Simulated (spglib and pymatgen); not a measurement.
```
CELL_PARAMETERS angstrom
      6.13430     0.00000     0.00000
      0.00000     3.64344     0.00000
      0.00000     0.00000    15.38149
ATOMIC_POSITIONS crystal
  K  0.72414 0.25000 0.70181
  K  0.27586 0.75000 0.29819
  K  0.77586 0.75000 0.20181
  K  0.22414 0.25000 0.79819
  Gd 0.25109 0.25000 0.05988
  Gd 0.74891 0.75000 0.94012
  Gd 0.24891 0.75000 0.55988
  Gd 0.75109 0.25000 0.44012
  F  0.60594 0.25000 0.86698
  F  0.39406 0.75000 0.13302
  F  0.89406 0.75000 0.36698
  F  0.10594 0.25000 0.63302
  F  0.63559 0.25000 0.03684
  F  0.36441 0.75000 0.96316
  F  0.86441 0.75000 0.53684
  F  0.13559 0.25000 0.46316
  F  0.50432 0.25000 0.55777
  F  0.49568 0.75000 0.44223
  F  0.99568 0.75000 0.05777
  F  0.00432 0.25000 0.94223
  F  0.59076 0.25000 0.30883
  F  0.40924 0.75000 0.69117
  F  0.90924 0.75000 0.80883
  F  0.09076 0.25000 0.19117
```

### Question
Give it as an XYZ file.

### Answer

```xyz
24
Lattice="6.1343 0.0000 0.0000 0.0000 3.6434 0.0000 0.0000 0.0000 15.3815" Properties=species:S:1:pos:R:3 pbc="T T T"
K      4.4421     0.9109    10.7949
K      1.6922     2.7326     4.5866
K      4.7594     2.7326     3.1041
K      1.3749     0.9109    12.2774
Gd     1.5403     0.9109     0.9210
Gd     4.5940     2.7326    14.4604
Gd     1.5269     2.7326     8.6118
Gd     4.6074     0.9109     6.7697
F      3.7170     0.9109    13.3354
F      2.4173     2.7326     2.0460
F      5.4844     2.7326     5.6447
F      0.6499     0.9109     9.7368
F      3.8989     0.9109     0.5667
F      2.2354     2.7326    14.8148
F      5.3026     2.7326     8.2574
F      0.8317     0.9109     7.1241
F      3.0937     0.9109     8.5793
F      3.0406     2.7326     6.8022
F      6.1078     2.7326     0.8886
F      0.0265     0.9109    14.4929
F      3.6239     0.9109     4.7503
F      2.5104     2.7326    10.6312
F      5.5776     2.7326    12.4410
F      0.5567     0.9109     2.9405
```

The structure is the DFT-relaxed one (GGA, GGA+U or r2SCAN) of Materials Project entry mp-1211415. Analysis: spglib and pymatgen, 0.01 Å.
